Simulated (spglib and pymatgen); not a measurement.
# Ba2YOsO6 structure problem

The cell below is in an arbitrary setting: basis, origin, orientation and order of atoms are not standard.

```yaml
crystal:
  lattice:
    - [4.23369, 4.23369, 0.00000]
    - [-4.23369, 0.00000, 4.23369]
    - [8.46738, 4.23369, 4.23369]
  atoms:
    - { symbol: Ba, position: [0.58657, 0.17931, 0.11741] }
    - { symbol: Ba, position: [0.08657, 0.67931, 0.61741] }
    - { symbol: O, position: [0.57155, 0.69433, 0.63243] }
    - { symbol: O, position: [0.10159, 0.69433, 0.10239] }
    - { symbol: O, position: [0.63163, 0.69433, 0.10239] }
    - { symbol: O, position: [0.04151, 0.16429, 0.63243] }
    - { symbol: O, position: [0.10159, 0.16429, 0.10239] }
    - { symbol: O, position: [0.57155, 0.16429, 0.63243] }
    - { symbol: Os, position: [0.33657, 0.92931, 0.86741] }
    - { symbol: Y, position: [0.83657, 0.42931, 0.36741] }
```

**Question.** Reduce this cell to its standard setting and name the space group.

**Answer.** Cubic, point group m-3m, Pearson symbol cF40; the primitive cell holds 10 atoms. Sites, in one of the equivalent choices of origin:

Space group Fm-3m (No. 225); a = 8.4674 Å, b = 8.4674 Å, c = 8.4674 Å, α = 90.00°, β = 90.00°, γ = 90.00°

```csv
atom,site,symmetry,x,y,z
Ba,8c,-43m,0.2500,0.2500,0.2500
Y,4b,m-3m,0.5000,0.5000,0.5000
Os,4a,m-3m,0.0000,0.0000,0.0000
O,24e,4m.m,0.0000,0.0000,0.2350
```

The structure is the DFT-relaxed one (GGA, GGA+U or r2SCAN) of Materials Project entry mp-1078303. Worked out with spglib and pymatgen to 0.01 Å.
